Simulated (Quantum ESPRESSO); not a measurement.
Quantum ESPRESSO run on TaC (Fm-3m, 2 atoms in the cell): zone-centre phonon calculation.

Method of the run: PBEsol, GBRV 1.5 ultrasoft (PBESOL) pseudopotentials (plane waves; Quantum ESPRESSO).

```yaml
crystal:
  lattice:
    - [0.00000, 2.21885, 2.21885]
    - [2.21885, 0.00000, 2.21885]
    - [2.21885, 2.21885, 0.00000]
  atoms:
    - { symbol: Ta, position: [0.00000, 0.00000, 0.00000] }
    - { symbol: C, position: [0.50000, 0.50000, 0.50000] }
```

Reference input (self-consistent single point, DFT, PBEsol, plane waves, GBRV 1.5 ultrasoft (PBESOL) pseudopotentials): ecutwfc = 40 Ry; ecutrho = 320 Ry; occupations = smearing; smearing = gaussian; degauss = 0.0073499 Ry; potentials = {Ta: ta_pbesol_v1.uspp.F.UPF, C: c_pbesol_v1.2.uspp.F.UPF}; K_POINTS = automatic 13 13 13 0 0 0; conv_thr = 1e-10 Ry; mixing_beta = 0.7. This run's input differs from it in these lines:

```diff
@@ -17,3 +17,3 @@
     smearing = 'gaussian',
-    degauss = 0.0073499,
+    degauss = 0.036749,
 /
```

Step 2 (ph.x):

```fortran
phonons at the zone centre
&inputph
    prefix = 'pwscf',
    outdir = './tmp',
    tr2_ph = 1.0d-14,
    fildyn = 'dyn.G',
/
0.0 0.0 0.0
```

Step 3 (dynmat.x):

```fortran
&input
    fildyn = 'dyn.G',
    asr = 'crystal',
/
```

Output (repeated stretches shortened):

Output of step 1:

```
     Self-consistent Calculation

     iteration #  1     ecut=    40.00 Ry     beta= 0.70

     negative rho (up, down):  9.554E-02 0.000E+00

     total energy              =    -153.06385419 Ry
     estimated scf accuracy    <       0.53469790 Ry

     iteration #  2     ecut=    40.00 Ry     beta= 0.70

     negative rho (up, down):  9.673E-02 0.000E+00

     total energy              =    -153.17950848 Ry
     estimated scf accuracy    <       0.80807945 Ry

     iteration #  3     ecut=    40.00 Ry     beta= 0.70

     negative rho (up, down):  9.714E-02 0.000E+00

     total energy              =    -153.32777687 Ry
     estimated scf accuracy    <       0.00219862 Ry

   [... 7 blocks of this kind left out ...]

     iteration # 11     ecut=    40.00 Ry     beta= 0.70

     negative rho (up, down):  9.790E-02 0.000E+00

     total energy              =    -153.32806941 Ry
     estimated scf accuracy    <          4.9E-10 Ry

     iteration # 12     ecut=    40.00 Ry     beta= 0.70

     negative rho (up, down):  9.790E-02 0.000E+00
     End of self-consistent calculation

     the Fermi energy is    20.1177 ev

!    total energy              =    -153.32806941 Ry
     estimated scf accuracy    <          7.9E-13 Ry
     smearing contrib. (-TS)   =      -0.00557077 Ry
     internal energy E=F+TS    =    -153.32249864 Ry

     convergence has been achieved in  12 iterations

     negative rho (up, down):  9.790E-02 0.000E+00

     Forces acting on atoms (cartesian axes, Ry/au):

     atom    1 type  1   force =    -0.00000000    0.00000000    0.00000000
     atom    2 type  2   force =    -0.00000000    0.00000000    0.00000000

     Total force =     0.000000     Total SCF correction =     0.000000

     negative rho (up, down):  9.790E-02 0.000E+00
          total   stress  (Ry/bohr**3)                   (kbar)     P=       -8.36
  -0.00005686   0.00000000   0.00000000           -8.36        0.00        0.00
   0.00000000  -0.00005686   0.00000000            0.00       -8.36        0.00
   0.00000000   0.00000000  -0.00005686            0.00        0.00       -8.36

   JOB DONE.
```

Output of step 2:

```
     Reading xml data from directory:

     ./tmp/pwscf.save/

     G-vector sticks info
     --------------------
     sticks:   dense  smooth     PW     G-vecs:    dense   smooth      PW
     Sum         769     379    121                14211     5029     941

     negative rho (up, down):  9.790E-02 0.000E+00
     Reading collected, re-writing distributed wavefunctions in ./tmp/

     Number and degeneracy of irreps per q-point
       N         xq(1)         xq(2)         xq(3)   N irreps
       1   0.000000000   0.000000000   0.000000000       2
        3   3

     Calculation of q =    0.0000000   0.0000000   0.0000000

Possibly too few bands at point    1   0.00000   0.00000   0.00000

     phonons at the zone centre

     bravais-lattice index     =            0
   [... lines left out ...]
     Pseudo is Ultrasoft + core correction, Zval =  4.0
     Using radial grid of  721 points,  4 beta functions with:
     Q(r) pseudized with  8 coefficients,  rinner =    1.100   1.100   1.100

     Mode symmetry, O_h (m-3m)  point group:

     Atomic displacements:
     There are    2 irreducible representations

     Representation     1      3 modes -  To be done

     Representation     2      3 modes -  To be done

     Alpha used in Ewald sum =   2.8000

     negative rho (up, down):  9.790E-02 0.000E+00
     Representation #   1 modes #   1   2   3

     Self-consistent Calculation

      iter #   1   av.it.:   5.7
      thresh= 1.000E-02 alpha_mix =  0.700 |ddv_scf|^2 =  2.382E-07

      iter #   2   av.it.:  12.9
      thresh= 4.881E-05 alpha_mix =  0.700 |ddv_scf|^2 =  7.922E-09

   [... 2 blocks of this kind left out ...]

      iter #   5   av.it.:  13.1
      thresh= 7.045E-08 alpha_mix =  0.700 |ddv_scf|^2 =  7.422E-16
     End of self-consistent calculation

     Convergence has been achieved

     Representation #   2 modes #   4   5   6

     Self-consistent Calculation

      iter #   1   av.it.:   7.8
      thresh= 1.000E-02 alpha_mix =  0.700 |ddv_scf|^2 =  1.742E-06

      iter #   2   av.it.:  12.9
      thresh= 1.320E-04 alpha_mix =  0.700 |ddv_scf|^2 =  6.872E-08

   [... 3 blocks of this kind left out ...]

      iter #   6   av.it.:  13.3
      thresh= 4.339E-08 alpha_mix =  0.700 |ddv_scf|^2 =  3.090E-16

     End of self-consistent calculation

     Convergence has been achieved

     Number of q in the star =    1
     List of q in the star:
          1   0.000000000   0.000000000   0.000000000

     Diagonalizing the dynamical matrix

     q = (    0.000000000   0.000000000   0.000000000 )

 **************************************************************************
   [... lines left out ...]
     freq (    3) =      -0.161019 [THz] =      -5.371032 [cm-1]
     freq (    4) =      16.899707 [THz] =     563.713532 [cm-1]
     freq (    5) =      16.899707 [THz] =     563.713532 [cm-1]
     freq (    6) =      16.899707 [THz] =     563.713532 [cm-1]
 **************************************************************************

     Mode symmetry, O_h (m-3m)  point group:

     freq (   1-   3) =         -5.4  [cm-1]   --> T_1u G_15  G_4- I
     freq (   4-   6) =        563.7  [cm-1]   --> T_1u G_15  G_4- I
   JOB DONE.
```

Output of step 3:

```
     diagonalizing the dynamical matrix ...

 q =      0.00000000     0.00000000     0.00000000
 **************************************************************************
     freq (    1) =       0.000000 [THz] =       0.000002 [cm-1]
 (  0.000000   0.000000    -0.707107   0.000000     0.000000   0.000000   )
 (  0.000000   0.000000    -0.707107   0.000000     0.000000   0.000000   )
     freq (    2) =       0.000000 [THz] =       0.000003 [cm-1]
 ( -0.707107   0.000000     0.000000   0.000000     0.000000   0.000000   )
 ( -0.707107   0.000000     0.000000   0.000000     0.000000   0.000000   )
     freq (    3) =       0.000000 [THz] =       0.000003 [cm-1]
 (  0.000000   0.000000     0.000000   0.000000    -0.707107   0.000000   )
 (  0.000000   0.000000     0.000000   0.000000    -0.707107   0.000000   )
     freq (    4) =      16.899498 [THz] =     563.706573 [cm-1]
 (  0.000000   0.000000     0.066232   0.000000     0.000000   0.000000   )
 (  0.000000   0.000000    -0.997804   0.000000     0.000000   0.000000   )
     freq (    5) =      16.899498 [THz] =     563.706573 [cm-1]
 (  0.000000   0.000000     0.000000   0.000000    -0.066232   0.000000   )
 (  0.000000   0.000000
     Polarizability (A^3 units)
     multiply by 1.000000 for Clausius-Mossotti correction
         0.000000    0.000000    0.000000
         0.000000    0.000000    0.000000
         0.000000    0.000000    0.000000

     IR activities are in (D/A)^2/amu units

# mode   [cm-1]    [THz]      IR
    1      0.00    0.0000    0.0000
    2      0.00    0.0000    0.0000
    3      0.00    0.0000    0.0000
    4    563.71   16.8995    0.0000
    5    563.71   16.8995    0.0000
    6    563.71   16.8995    0.0000

   JOB DONE.
```

The run converged in 12 iterations. 

Summary of the result:
* **Free energy E − TS**: -2086.1347 eV
* **Fermi level (on the code's own zero)**: 20.12 eV
* **Pressure**: -0.84 GPa
* **Zone-centre frequencies (cm⁻¹; negative means imaginary)**: 0, 0, 0, 564, 564, 564

The starting cell has typed, rounded lattice constants, without a prior relaxation at this level. Its lattice was rescaled by up to half a per cent. Spin polarisation is off.
